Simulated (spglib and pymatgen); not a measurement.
The cell below is in an arbitrary setting: basis, origin, orientation and order of atoms are not standard.

```cif
data_N3Sn4Sr12
_chemical_formula_sum 'N3 Sn4 Sr12'
_space_group_name_H-M_alt 'P 1'
_space_group_IT_number 1
_cell_length_a 21.19078
_cell_length_b 21.83166
_cell_length_c 21.83167
_cell_angle_alpha 160.416
_cell_angle_beta 13.917
_cell_angle_gamma 166.083
loop_
_space_group_symop_operation_xyz
  'x, y, z'
loop_
_atom_site_label
_atom_site_type_symbol
_atom_site_fract_x
_atom_site_fract_y
_atom_site_fract_z
_atom_site_occupancy
N1 N 0.64853 0.98169 0.27686 1
N2 N 0.89853 0.98169 0.27686 1
N3 N 0.39853 0.98169 0.27686 1
Sn1 Sn 0.77353 0.48169 0.77686 1
Sn2 Sn 0.52353 0.48169 0.77686 1
Sn3 Sn 0.03173 0.48169 0.77686 1
Sn4 Sn 0.26533 0.48169 0.77686 1
Sr1 Sr 0.39353 0.98169 0.77686 1
Sr2 Sr 0.39353 0.48169 0.27686 1
Sr3 Sr 0.14853 0.98169 0.77686 1
Sr4 Sr 0.90353 0.48169 0.27686 1
Sr5 Sr 0.14853 0.48169 0.27686 1
Sr6 Sr 0.01173 0.98169 0.27686 1
Sr7 Sr 0.90353 0.98169 0.77686 1
Sr8 Sr 0.77103 0.98169 0.27686 1
Sr9 Sr 0.64853 0.48169 0.27686 1
Sr10 Sr 0.28533 0.98169 0.27686 1
Sr11 Sr 0.52603 0.98169 0.27686 1
Sr12 Sr 0.64853 0.98169 0.77686 1
```

Task: What is the symmetry of this crystal? Give space group, standard cell and sites.

Result: Tetragonal, point group 4/mmm, Pearson symbol tP19; the primitive cell holds 19 atoms. Sites, in one of the equivalent choices of origin:

Space group P4/mmm (No. 123); a = b = 5.2510 Å, c = 21.1908 Å, α = β = γ = 90.00°

| atom | site | symmetry | x | y | z |
|---|---|---|---|---|---|
| Sr | 2h | 4mm | 0.5000 | 0.5000 | 0.1368 |
| Sr | 2h | 4mm | 0.5000 | 0.5000 | 0.3775 |
| Sr | 2f | mmm. | 0.0000 | 0.5000 | 0.0000 |
| Sr | 4i | 2mm. | 0.0000 | 0.5000 | 0.2550 |
| Sr | 2e | mmm. | 0.0000 | 0.5000 | 0.5000 |
| Sn | 2g | 4mm | 0.0000 | 0.0000 | 0.1168 |
| Sn | 2g | 4mm | 0.0000 | 0.0000 | 0.3750 |
| N | 2h | 4mm | 0.5000 | 0.5000 | 0.2500 |
| N | 1d | 4/mmm | 0.5000 | 0.5000 | 0.5000 |

Coordinates from mp-1218874 of the Materials Project (computed, not measured). Analysis: spglib and pymatgen, 0.01 Å.
